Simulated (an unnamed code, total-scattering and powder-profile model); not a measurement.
# Two scans of Be5Ge2

Space group R3m (no. 160), a = 3.9571 Å, c = 17.7608 Å.

| site | atom | x | y | z |
| --- | --- | --- | --- | --- |
| 3a | Ge | 1/3 | 2/3 | 0.1585 |
| 3a | Ge | 0 | 0 | 0.0035 |
| 3a | Be | 1/3 | 2/3 | 0.2892 |
| 3a | Be | 0 | 0 | 0.1324 |
| 3a | Be | 2/3 | 1/3 | 0.2059 |
| 3a | Be | 0 | 0 | 0.2590 |
| 3a | Be | 2/3 | 1/3 | 0.0818 |

The structure is made up (other elements in a known structure type) and was relaxed with DFT (r2SCAN) in that symmetry; it need not be stable.

Simulated profile: kinematic lines, pseudo-Voigt shape with a Gaussian part from the instrument and a Lorentzian part 0.9λ/(D cos θ) + 4ε tan θ from the sample; no absorption or asymmetry.

Set-up: Cu Kα1+Kα2 X-rays, λ = 1.5406 Å (Kα1); 5° to 65° in steps of 0.01°; instrument width H² = U tan²θ + V tan θ + W with U = 0.0223, V = -0.00796, W = 0.00726 deg²; strongest peak 10000 counts, Poisson noise, background 0.5 % of it at low angle.

Reference scan (large, strain-free, randomly oriented crystallites), peaks as picked:

| 2θ (°) | height | FWHM (°) |
| --- | --- | --- |
| 14.969 | 1.1 | 0.111 |
| 27.889 | 100.0 | 0.121 |
| 30.172 | 26.8 | 0.124 |
| 32.993 | 64.5 | 0.136 |
| 36.402 | 2.2 | 0.151 |
| 44.383 | 2.4 | 0.103 |
| 45.827 | 35.0 | 0.097 |
| 45.942 | 18.2 | 0.044 |
| 48.839 | 25.6 | 0.094 |
| 48.964 | 12.8 | 0.046 |
| 54.495 | 10.8 | 0.098 |
| 54.640 | 5.6 | 0.057 |
| 55.845 | 19.5 | 0.100 |
| 55.998 | 9.7 | 0.065 |
| 57.613 | 9.6 | 0.098 |
| 57.773 | 4.9 | 0.068 |
| 58.488 | 7.0 | 0.102 |
| 58.643 | 3.6 | 0.068 |
| 62.722 | 1.9 | 0.104 |
| 63.659 | 0.9 | 0.109 |

Second sample, same set-up:

| 2θ (°) | height | FWHM (°) |
| --- | --- | --- |
| 14.988 | 1.6 | 0.181 |
| 27.902 | 100.0 | 0.279 |
| 30.182 | 25.6 | 0.292 |
| 33.011 | 58.6 | 0.322 |
| 36.489 | 1.9 | 0.372 |
| 44.460 | 2.5 | 0.263 |
| 45.850 | 25.4 | 0.451 |
| 48.856 | 17.2 | 0.468 |
| 54.531 | 7.3 | 0.429 |
| 55.858 | 12.5 | 0.575 |
| 57.688 | 6.5 | 0.503 |
| 58.543 | 5.0 | 0.318 |
| 62.703 | 1.2 | 0.626 |

Picked widths are read at half the prominence, so those of peaks with close neighbours or at the end of the range are artefacts.

With this source every line has a Kα2 partner of half the height 0.285° tan θ higher; where the pair is resolved both are picked and the widths read narrow. Widths of the Kα1 components of isolated lines, as a doublet fit would give them without noise (reference, second sample): 012 0.082° and 0.255°, 006 0.082° and 0.273°, 104 0.083° and 0.296°, 015 0.084° and 0.324°, 107 0.088° and 0.395°, 110 0.089° and 0.408°, 018 0.091° and 0.436°, 202 0.095° and 0.491°, 116 0.097° and 0.505°.

Q: Name the cause of the difference and estimate its size.

The peaks are wider. Take the Kα1 widths H, against H₀ of the reference:

| hkl | 2θ (°) | H (°) | H₀ (°) | β cos θ (10⁻³) | 4 sin θ |
| --- | --- | --- | --- | --- | --- |
| 012 | 27.88 | 0.255 | 0.082 | 3.877 | 0.964 |
| 006 | 30.17 | 0.273 | 0.082 | 4.183 | 1.041 |
| 104 | 32.99 | 0.296 | 0.083 | 4.562 | 1.136 |
| 015 | 36.40 | 0.324 | 0.084 | 5.014 | 1.249 |
| 107 | 44.39 | 0.395 | 0.088 | 6.059 | 1.511 |
| 110 | 45.83 | 0.408 | 0.089 | 6.243 | 1.557 |
| 018 | 48.84 | 0.436 | 0.091 | 6.628 | 1.654 |
| 202 | 54.50 | 0.491 | 0.095 | 7.340 | 1.831 |
| 116 | 55.85 | 0.505 | 0.097 | 7.507 | 1.873 |

With β = H − H₀²/H in radians, a Williamson–Hall line β cos θ = 0.9λ/D + 4ε sin θ has intercept 0.028×10⁻³ and slope 3.992×10⁻³, so no size broadening shows and ε ≈ 0.0040.

The simulation used microstrain 0.004.

The run (unnamed code, cell relaxation, r2SCAN, Be5Ge2, 7 atoms, k-mesh 8×8×8, cutoff 500 eV) took 18 s on 4 threads of AMD EPYC 9B45 (Zen 5), shared host.

[A formula made up here can match a known compound.]
